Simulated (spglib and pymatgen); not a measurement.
MnFeAs in P-62m

Space group P-62m (No. 189); a = b = 6.3878 Å, c = 3.3294 Å, α = β = 90.00°, γ = 120.00°

```tsv
atom	site	symmetry	x	y	z
Mn	3g	m2m	0.3983	0.3983	0.5000
Fe	3f	m2m	0.0000	0.2606	0.0000
As	2c	-6..	0.3333	0.6667	0.0000
As	1b	-62m	0.0000	0.0000	0.5000
```

In the conventional cell, repeated periodically, the As atom at (0.3333, 0.6667, 0.0000) of the first cell is replaced by Sc; no atom relaxes.

Problem. What space group results, and how do the sites split?

Solution. Hexagonal, point group -6 (order 6, from 12), Pearson symbol hP9. (No energy is implied.) Sites in one of the equivalent settings:

Space group P-6 (No. 174); a = b = 6.388 Å, c = 3.329 Å, α = β = 90.00°, γ = 120.00°

```tsv
atom	site	symmetry	x	y	z
Mn	3k	m..	0.3983	0.3983	0.5000
Fe	3j	m..	0.0000	0.2606	0.0000
Sc	1c	-6..	0.3333	0.6667	0.0000
As	1e	-6..	0.6667	0.3333	0.0000
As	1b	-6..	0.0000	0.0000	0.5000
```

Coordinates from mp-4238 of the Materials Project (computed, not measured). (spglib and pymatgen; tolerance 0.01 Å.)
